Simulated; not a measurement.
Worked sum: formation energy of AlP (wurtzite, P6₃mc) from the elements

We look at the formation energy of AlP (wurtzite, P6₃mc) from the elements. Reaction: P (black phosphorus) + Al (fcc) → AlP (wurtzite). A negative value means that the right-hand side lies lower. The value is per atom of the solid.

AlP (wurtzite, P6₃mc), 4 atoms in the cell, strained: lattice held at the given values; this is a cell whose start was taken from, or built on, an entry of a structure database, and that this text hasn't matched to a measured one. Conventional cell: a = b = 3.8635 Å, c = 6.3414 Å, α = β = 90.00°, γ = 120.00°.

The program with PAW potentials; structures come from PBE+D3(BJ) relaxations, nuclei static, no net charge. The program runs with its PAW set soft_1. Other levels take these structures. The lattices are those relaxed with PBE+D3(BJ) or held as stated, so at other levels the solids can be strained, which adds to the spread. Space groups of crystals are read within 0.01 Å.

Total energies of the cells in eV, at zero smearing width. They compare only within one column; the weights balance every element.

```json
[
 {"cell": "AlP (wurtzite)", "atoms": "4", "weight": "+2", "PBE+D3(BJ)": "-2590.08837", "PBEsol": "-2531.46076"},
 {"cell": "P (black phosphorus)", "atoms": "4", "weight": "−1", "PBE+D3(BJ)": "-3024.15721", "PBEsol": "-2960.14164"},
 {"cell": "Al (fcc)", "atoms": "1", "weight": "−4", "PBE+D3(BJ)": "-537.84889", "PBEsol": "-524.54779"}
]
```

PBE+D3(BJ): 2 × (-2590.08837) − (-3024.15721) − 4 × (-537.84889) = -4.624 eV; dividing by 8 atoms gives -0.58 eV/atom.

PBEsol: 2 × (-2531.46076) − (-2960.14164) − 4 × (-524.54779) = -4.589 eV; dividing by 8 atoms gives -0.57 eV/atom.

What follows from the PBE+D3(BJ) value: A formula unit of AlP has 2 atoms, so it forms with -0.5780 × 2 = -1.156 eV, or -111.5 kJ/mol at 96.485 kJ/mol per eV.
